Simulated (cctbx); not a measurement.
**Accept or mend?**

Cell a = 7.4130 Å, b = 6.3810 Å, c = 14.0700 Å, α = 90.00°, β = 119.78°, γ = 90.00°; space group P2/c (no. 13).

Simulated single-crystal data (cctbx): Ga Kα, λ = 1.3414 Å, to d = 0.83 Å, 80 % of the full sphere, strongest reflection 40000 counts, noise from counting, a 3 % proportional error and a noise floor of 15 counts (s.d.); no absorption.

An anisotropic refinement with weights 1/σ² prints:

```text
Rint 0.035, 1054 unique reflections to 0.83 A
cycle     R1     wR2    GooF  max shift (A)
   1  0.0849  0.1844   4.567   0.00608
   2  0.0367  0.0876   2.169   0.00001
final R1 0.0367 wR2 0.0876 GooF 2.169  parameters 67  data/parameter 15.7
atom        x        y        z      Ueq    occ   su(xyz)  su(Uiso or U11)
Ni1    0.50000  0.49274  0.25000   0.0147  1.000  0.00021  0.0007
Ni2    0.00000  0.85591  0.75000   0.0213  1.000  0.00022  0.0009
Mn1    0.00000  0.00000  0.50000   0.0234  1.000  0.00000  0.0007
Mn2    0.50000  0.00000  0.50000   0.0174  1.000  0.00000  0.0007
Ti1    0.23456  0.51231  0.48558   0.0074  1.000  0.00016  0.0005
S1     0.87290  0.31320  0.38744   0.0227  1.000  0.00029  0.0009
S2     0.63763  0.67549  0.62139   0.0127  1.000  0.00025  0.0007
S3     0.35198  0.23459  0.60623   0.0177  1.000  0.00026  0.0008
S4     0.16448  0.86335  0.40151   0.0132  1.000  0.00025  0.0007
difference map: max 2.14 min -0.67 rms 0.22
Q1    0.2491  0.5119  0.0107    4    2.16  0.35 A from Ti1
Q2    0.2256  0.4191  0.9767    4    1.68  0.45 A from Ti1
Q3    0.0610  0.3431  0.8928    4    0.59  1.50 A from S4
Q4    0.1487  0.4989  0.0658    4    0.55  1.40 A from S1
Q5    0.0271  0.4695  0.5845    4    0.54  1.53 A from S1
Q6    0.3824  0.3923  0.6796    4    0.54  1.19 A from Ni1
```

**Question.** Can this result stand? If not, what is the likely fault?

Mend it. The fault: wrong element: Ti1 is Mn. Against the right model at the same level, R1 goes from 0.0181 to 0.0367 and GooF from 0.94 to 2.17, U of Ti1 shrinks from 0.0143 to 0.0074 Å² and the top difference peak, 2.2 e/Å³, lies 0.35 Å from Ti1. Ti1 has 3 electrons too few and its U shrinks to make up, as expected.

The compound is Mn2NiS4. The right model at the same level gives:

```text
Rint 0.035, 1054 unique reflections to 0.83 A
cycle     R1     wR2    GooF  max shift (A)
   1  0.0603  0.1315   3.255   0.00563
   2  0.0181  0.0379   0.938   0.00000
final R1 0.0181 wR2 0.0379 GooF 0.938  parameters 67  data/parameter 15.7
atom        x        y        z      Ueq    occ   su(xyz)  su(Uiso or U11)
Ni1    0.50000  0.49274  0.25000   0.0131  1.000  0.00009  0.0003
Ni2    0.00000  0.85600  0.75000   0.0202  1.000  0.00009  0.0004
Mn1    0.00000  0.00000  0.50000   0.0218  1.000  0.00000  0.0003
Mn2    0.50000  0.00000  0.50000   0.0161  1.000  0.00000  0.0003
Mn3    0.23473  0.51221  0.48573   0.0143  1.000  0.00007  0.0002
S1     0.87284  0.31304  0.38738   0.0215  1.000  0.00013  0.0004
S2     0.63769  0.67551  0.62136   0.0114  1.000  0.00011  0.0003
S3     0.35219  0.23461  0.60625   0.0163  1.000  0.00011  0.0004
S4     0.16452  0.86338  0.40156   0.0116  1.000  0.00011  0.0003
difference map: max 0.53 min -0.54 rms 0.14
Q1    0.4193  0.9882  0.1243    4    0.55  1.49 A from S3
Q2    0.2164  0.3619  0.9567    4    0.55  0.88 A from Mn3
Q3    0.0454  0.4297  0.0152    4    0.53  1.41 A from S1
Q4    0.1703  0.1141  0.0687    4    0.53  1.36 A from Mn1
Q5    0.4082  0.1617  0.1432    4    0.52  2.14 A from S1
Q6    0.1095  0.2527  0.8457    4    0.48  1.01 A from S4
```

The model is made up (kin elements in a known structure type, no relaxation), so it says nothing on whether the phase exists.

Measured cost of the runs behind these results (cctbx, Mn2NiS4), all on 1 thread of Arm Neoverse N1, shared host:

| run | wall time |
| --- | --- |
| refinement | 0.61 s |
| refinement (altered settings) | 0.59 s |

[Middle refinement cycles are left out of these outputs.]

[Logs are printed without paths, hosts, clocks, repeated set-up lines and the standing remarks that a program may print on its own settings, such as how far it seeks lower states.]
